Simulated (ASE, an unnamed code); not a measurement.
One thermal frame of Li2O (antifluorite type), a model cell with F and charge-balancing vacancies on random sites, cell Li60O28F4, started from the crystal [in the CHGNet run: it stayed crystalline; mean temperature 703 K (target 700 K); density 1.81 g/cm³, volume +10 % from the start crystal's; mean pressure 1.1 GPa against a target of 0], 700 K, computed in the unnamed code (plane waves, PAW) at several levels on the same positions and k-sampling (Γ only); no spin polarisation or spin-orbit coupling.

Warnings of the HSE06 run: stress exchange threshold loose, stress scf threshold loose. Warnings of the PBE0 run: stress exchange threshold loose, stress scf threshold loose. 

The frame comes from MD with CHGNet (ASE). The base level is PBE (cutoff 420 eV), whose static pressure on this k-sampling is -1.4 GPa. On the run's last frame a denser k-mesh moved the forces by 0.003 eV/Å rms, the static pressure by -0.02 GPa and the free energy by -1 meV/atom, which is about how far such values are converged. That check is the base level's; hybrids converge more slowly with the size of the cell. Differences between levels on one k-sampling err less than the absolute values. Cutoffs of the other levels: 500 eV for r2SCAN, the files' default (420 eV for most) otherwise. Volume per atom 9.39 Å³.

```tsv
level	static pressure less the base's (GPa)	rms force change from the base (eV/Å)	gap at the supercell's Γ (eV)	cost
PBE	0	0	3.82	(base)
r2SCAN	-2.3	0.03	4.42	very roughly 80 core-seconds
HSE06	-2.6	0.04	5.35	about 5 core-minutes (a rough figure)
PBEsol	-1.8	0.02	3.73	roughly 17 core-seconds
LDA	-5.6	0.06	3.76	roughly 16 core-seconds
PBE0	-2.6	0.04	6.09	roughly 5 core-minutes
```

The unnamed code is an electronic-structure program.
